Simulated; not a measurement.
**Functionals side by side, with their cost (level): Rb2LiLaCl6 (P1, 10 atoms in the cell)**

Cell: a = 7.5870 Å, b = 7.5870 Å, c = 7.5870 Å, α = 60.00°, β = 60.00°, γ = 60.00°.

Program: an electronic-structure code, default PAW files; each row names its functional.

Base settings: basis.ecutwfc = 30.9 Ry; kpoints.mp_grid.grid = 2 2 2; hamiltonian.xc = hse06; hamiltonian.pseudopotentials = {kind: paw}, with the files named one by one; scf.occupations.method = gaussian; scf.occupations.width = 0.0015 Ry.

Differences are taken from HSE06, a reference of convenience: it is no measurement, and no ranking of the functionals follows. Where a row names another cutoff or potentials, its difference holds that change too.

Core times come from one kind of shared machine and are given to one figure; runs under 30 s give none.

The starting cell comes from a database of computed structures (which also holds hypothetical and non-ambient phases and stackings), without a prior relaxation at this level. Its atoms were displaced at random from the sites of space group no. 225. The program's pressure includes its estimate of the finite-basis (Pulay) stress.

| level | gap on the mesh less reference (eV) | pressure less reference (GPa) | largest difference in the force on any atom (eV/Å) | core time / reference (rough) |
|---|---|---|---|---|
| PBEsol (hamiltonian.pseudopotentials: {kind: paw}, with the files named one by one → {kind: paw} (the program's default PAW files)) | -1.708 | -1.01 | 0.095 | – |
| PBE0 | 0.740 | -0.02 | 0.007 | 1.0 |
| HSE06 | 0.000 | 0.00 | 0.000 | 1 |

PBEsol (hamiltonian.pseudopotentials: {kind: paw}, with the files named one by one → {kind: paw} (the program's default PAW files)) ran in under 30 s, against roughly 200 s for HSE06.

Keys are those of the program.
